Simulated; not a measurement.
Potential energy curve for SiB (cation, charge +1), lowest triplet found (which spin is the ground state isn't settled by this scan).

Levels: UKS-CAM-B3LYP = unrestricted CAM-B3LYP/aug-cc-pVDZ; ROMP2 = MP2 on ROHF/aug-cc-pVDZ, frozen core run with an electronic-structure code; MRCISD+Q = FIC MRCISD+Q on CASSCF(6,8)/aug-cc-pVDZ, frozen core run with an electronic-structure code.

Energies are in kcal/mol, each relative to the lowest point of its own curve between 2.04 and 2.64 Å, where full CI is lowest.

```tsv
R / Å	UKS-CAM-B3LYP	ROMP2	MRCISD+Q
2.04	0.4	[?]	[?]
2.10	0.0	0.0	0.3
2.22	1.2	1.1	0.0
2.30	2.8	2.9	[?]
2.44	6.3	6.3	[?]
2.64	11.4	10.9	[?]
2.87	16.8	15.9	12.7
3.15	22.5	21.7	[?]
3.46	27.8	—	24.7
3.81	32.7	—	30.6
4.26	37.4	—	38.2
4.85	41.6	—	45.0
5.62	44.4	—	49.3
6.69	45.6	—	51.0
```

Task: Fill in the missing entries.

Result: 
- 2.04, ROMP2: 0.7
- 2.04, MRCISD+Q: 1.6
- 2.30, MRCISD+Q: 0.8
- 2.44, MRCISD+Q: 3.2
- 2.64, MRCISD+Q: 7.5
- 3.15, MRCISD+Q: 18.7

Dashes: no converged value, or the column stops at the first point that the program doubted or that broke a chosen test of continuity, which isn't proof of a fault.

The scan ran from 1.41 to 6.69 Å; beyond the distances shown full CI changes its symmetry label. The T1 diagnostic of CCSD on the restricted reference of ROMP2 exceeds 0.045 at 2.04 to 2.87, 3.81 to 5.62 Å.
